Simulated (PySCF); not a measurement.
Gas-phase reaction: Ga(CH3)2Cl + C2H6 → Ga(CH3)3 + CH3Cl

Method: PySCF energies plus ideal-gas RRHO corrections (1 bar). † marks an energy on the PBE0/def2-TZVP geometry and frequencies; other levels use their own. MP2 and CCSD(T) freeze the core. 6-31G* has spherical d functions here. All species are closed-shell singlets. B3LYP is the form with VWN-RPA correlation. Ga: all electrons, no relativistic terms. Methyl groups turn as free rotors in Ga(CH3)2Cl, Ga(CH3)3. Ga(CH3)2Cl: computed as isolated molecules; such fragments, hydroxides, amides, oligomers or adducts are transient or little studied in the gas. MP2 isn't extrapolated to the basis-set limit; its ΔH°(298 K) is 194.1 kJ in def2-SVP and 170.5 kJ in def2-TZVPP. CCSD(T) isn't extrapolated to the basis-set limit. The harmonic model lacks anharmonicity and excited electronic states, which grow with temperature; levels with a mode under 35 cm⁻¹ are left out. Internal rotation in C2H6 is treated as a harmonic vibration of one conformer, which makes the entropy rough.

| level | ΔE electronic, kJ | ΔH°(298 K), kJ | ΔS°(298 K), J/K | ΔG°(2500 K), kJ |
|---|---|---|---|---|
| B3LYP/6-31G* | 186 | 178 | 7 | 157 |
| BLYP/def2-TZVP† | 175 | 167 | 8 | 145 |
| CCSD(T)/def2-SVP† | 200 | 192 | 8 | 171 |
| HF/6-31G* | 200 | 191 | 7 | 171 |
| M06-2X/def2-TZVP† | 184 | 176 | 8 | 154 |
| MP2/def2-TZVPP† | 179 | 170 | 8 | 149 |
| PBE0/def2-QZVP† | 178 | 169 | 8 | 148 |
| PBE0/def2-TZVP | 180 | 171 | 8 | 150 |
| r2SCAN/def2-TZVP† | 182 | 174 | 8 | 153 |
| LDA/def2-TZVP† | 175 | 166 | 8 | 145 |
| ωB97M-V/def2-TZVP† | 178 | 170 | 8 | 149 |
ΔH° is lowest at LDA/def2-TZVP† and highest at CCSD(T)/def2-SVP†. No reference value is set beside these.
